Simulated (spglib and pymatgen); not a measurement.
Film: NbSiAs, P4/nmm, origin choice 1 (No. 129), a = b = 3.5091 Å, c = 7.9466 Å, α = β = γ = 90.00°.

Substrate: Cu, Fm-3m (No. 225), a = b = c = 3.5774 Å, α = β = γ = 90.00°; face (111).

### Question
How well do low-index faces of NbSiAs match Cu (111)? Give a small common cell within about 3 % in length and 1 % in angle.

### Answer
Several could match; the one computed here: lattice matching after Zur and McGill, cells up to 250 Å², about 3 % in length and 1 % in angle, strain as put on the film; geometry alone, chemistry at the interface ignored.

```json
[
 {"film face": "(001)", "film meshes": "7", "substrate meshes": "16", "area (Å²)": "88.7", "side 1 (Å)": "5.06", "side 2 (Å)": "17.71", "angle (°)": "81.8", "strain 1 (%)": "+1.9", "strain 2 (%)": "+0.9"},
 {"film face": "(100)", "film meshes": "8", "substrate meshes": "39", "area (Å²)": "216.1", "side 1 (Å)": "15.80", "side 2 (Å)": "15.80", "angle (°)": "60.0", "strain 1 (%)": "-0.6", "strain 2 (%)": "-2.1"},
 {"film face": "(110)", "film meshes": "5", "substrate meshes": "35", "area (Å²)": "194.0", "side 1 (Å)": "9.12", "side 2 (Å)": "21.61", "angle (°)": "79.7", "strain 1 (%)": "-2.6", "strain 2 (%)": "+1.1"},
 {"film face": "(101)", "film meshes": "5", "substrate meshes": "28", "area (Å²)": "155.2", "side 1 (Å)": "8.76", "side 2 (Å)": "17.71", "angle (°)": "90.0", "strain 1 (%)": "+0.9", "strain 2 (%)": "+0.9"}
]
```

Cu: Coordinates from mp-30 of the Materials Project (computed, not measured).

The structure is the DFT-relaxed one (GGA, GGA+U or r2SCAN) of Materials Project entry mp-21907. Worked out with spglib and pymatgen to 0.01 Å.
